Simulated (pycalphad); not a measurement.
**Effect of Ta content in Ti-Ta**

Source of the numbers: pycalphad with the COST 507 light-alloy database (1999); pressure 1 atm. The data set is of 1999 and partly superseded. Phase fractions are per mole of atoms. Kinetics are ignored, which matters at the lower temperatures.

Q: One of these alloys has its liquidus at 2066 K, its solidus at 2021 K, and holds bcc 0.74, hcp 0.26 at 1000 K. Which?
A. Ti-15.52Ta (at.%)
B. Ti-82.8Ta (at.%)
C. Ti-20.7Ta (at.%)
D. Ti-10.35Ta (at.%)
E. Ti-5.17Ta (at.%)
F. Ti-31.05Ta (at.%)

A: D, Ti-10.35Ta (at.%). The others: Ti-5.17Ta (at.%), liquidus 2006, solidus 1982; Ti-15.52Ta (at.%), liquidus 2124, solidus 2059; Ti-20.7Ta (at.%), liquidus 2181, solidus 2096; Ti-31.05Ta (at.%), liquidus 2295, solidus 2172; Ti-82.8Ta (at.%), liquidus 3016, solidus 2801
